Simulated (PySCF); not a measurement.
Gas-phase reaction: 3 SiO₂ + c-Si₃H₆ → 3 SiO + (H₂SiO)₃

Method: PySCF energies (xtb for GFN2) plus ideal-gas RRHO corrections (1 bar). † marks an energy on the PBE0/def2-TZVP geometry and frequencies; other levels use their own. MP2 freezes the core. 6-31G* has spherical d functions here. All species are closed-shell singlets. B3LYP is the form with VWN-RPA correlation. c-Si₃H₆, (H₂SiO)₃: computed as isolated molecules; such fragments, hydroxides, amides, oligomers or adducts are transient or little studied in the gas. MP2 isn't extrapolated to the basis-set limit; its ΔH°(298 K) is -894.2 kJ in def2-SVP and -883.0 kJ in def2-TZVPP. The harmonic model lacks anharmonicity and excited electronic states, which grow with temperature; levels with a mode under 35 cm⁻¹ are left out. Soft modes under 120 cm⁻¹ make the harmonic entropy rough for (H₂SiO)₃.

```
level              ΔE electronic, kJ  ΔH°(298 K), kJ  ΔS°(298 K), J/K  ΔG°(1200 K), kJ
-----------------  -----------------  --------------  ---------------  ---------------
B3LYP/def2-TZVP†                -898            -883              -16             -851
GFN2-xTB                        -492            -485              -16             -459
HF/6-31G*                      -1104           -1088               -7            -1067
HF/def2-TZVP†                  -1093           -1078              -16            -1046
M06-2X/def2-TZVP†               -991            -976              -16             -944
MP2/def2-SVP†                   -909            -894              -16             -862
PBE/def2-TZVP†                  -760            -746              -16             -714
```
ΔH° is lowest at HF/6-31G* and highest at GFN2-xTB. No reference value is set beside these.
